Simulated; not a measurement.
Input for the program: R-B3LYP/cc-pVTZ on BH3OSe (SMILES OB[SeH]), a point of a bond scan (R = 0.963 Å).

Input for the program:
```yaml
crystal:
  periodic: [false, false, false]
  atoms:
    - {symbol: B, position_ang: [-0.63772716, 0.64428711, -0.86271898]}
    - {symbol: H, position_ang: [-1.32555896, 0.17458049, -1.71068208]}
    - {symbol: O, position_ang: [-0.51682332, 1.98782025, -0.80303448]}
    - {symbol: H, position_ang: [0.04946644, 2.32618291, -0.10148283]}
    - {symbol: Se, position_ang: [0.22537263, -0.64587293, 0.33452175]}
    - {symbol: H, position_ang: [0.93664535, 0.33491859, 1.17629622]}
basis:
  gaussian:
    orbitals: cc-pVTZ
    pivot_positions_ang: [[-0.63772716, 0.64428711, -0.86271898], [-1.32555896, 0.17458049, -1.71068208], [-0.51682332, 1.98782025, -0.80303448], [0.04946644, 2.32618291, -0.10148283], [0.22537263, -0.64587293, 0.33452175], [0.93664535, 0.33491859, 1.17629622]]
hamiltonian:
  xc: {name: B3LYP}
scf: {lower_state_search: off}
output: {orbitals: {seedname: ./end}}
```

The head of its log:

```
WARN dft: RAYON_NUM_THREADS=1 ignored (pool sized by the plan → 1); use --threads N
Functional definition: B3LYP
these checks for a lower state are left out or cut short: stability, starts, cluster_reference, orbital_swaps, neighbouring_geometries, increment
integrals: 0.06 GiB planned
970 factors; their error is unknown
mean field: 0.57 GiB planned
mean field evaluation 1: about -68122.0733 eV, gradient 5.3e1 eV
mean field evaluation 2: about -68110.4445 eV, gradient 9.4e1 eV
```

Question: Predict the final total energy.

Answer: -2503.6258 hartree.
